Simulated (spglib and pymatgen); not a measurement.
The cell below is in an arbitrary setting: basis, origin, orientation and order of atoms are not standard.

```cif
data_S12Y8
_chemical_formula_sum 'S12 Y8'
_space_group_name_H-M_alt 'P 1'
_space_group_IT_number 1
_cell_length_a 11.31420
_cell_length_b 15.43999
_cell_length_c 10.63199
_cell_angle_alpha 133.519
_cell_angle_beta 19.998
_cell_angle_gamma 124.151
loop_
_space_group_symop_operation_xyz
  'x, y, z'
loop_
_atom_site_label
_atom_site_type_symbol
_atom_site_fract_x
_atom_site_fract_y
_atom_site_fract_z
_atom_site_occupancy
S1 S 0.60152 0.10781 0.47427 1
S2 S 0.27945 0.42988 0.29946 1
S3 S 0.27945 0.92988 0.39204 1
S4 S 0.71108 0.49825 0.20983 1
S5 S 0.03315 0.17618 0.38464 1
S6 S 0.03315 0.67618 0.29206 1
S7 S 0.60152 0.60781 0.92895 1
S8 S 0.35116 0.35817 0.82110 1
S9 S 0.96144 0.74789 0.10054 1
S10 S 0.71108 0.99825 0.75515 1
S11 S 0.96144 0.24789 0.86300 1
S12 S 0.35116 0.85817 0.58356 1
Y1 Y 0.59348 0.11585 0.22733 1
Y2 Y 0.91089 0.29844 0.39103 1
Y3 Y 0.71912 0.99021 0.47605 1
Y4 Y 0.71912 0.49021 0.45677 1
Y5 Y 0.59348 0.61585 0.20805 1
Y6 Y 0.91089 0.79844 0.77471 1
Y7 Y 0.40171 0.30762 0.29307 1
Y8 Y 0.40171 0.80762 0.90939 1
```

Task: Reduce this cell to its standard setting and name the space group.

Result: Orthorhombic, point group mmm, Pearson symbol oP20; the primitive cell holds 20 atoms. Sites, in one of the equivalent choices of origin:

Space group Pnma (No. 62); a = 10.6320 Å, b = 3.8693 Å, c = 10.5063 Å, α = β = γ = 90.00°

```csv
atom,site,symmetry,x,y,z
Y,4c,.m.,0.4904,0.2500,0.1872
Y,4c,.m.,0.1918,0.7500,0.0046
S,4c,.m.,0.0463,0.2500,0.8731
S,4c,.m.,0.1188,0.7500,0.4449
S,4c,.m.,0.2273,0.2500,0.1952
```

The structure is the DFT-relaxed one (GGA, GGA+U or r2SCAN) of Materials Project entry mp-1188645. Worked out with spglib and pymatgen to 0.01 Å.
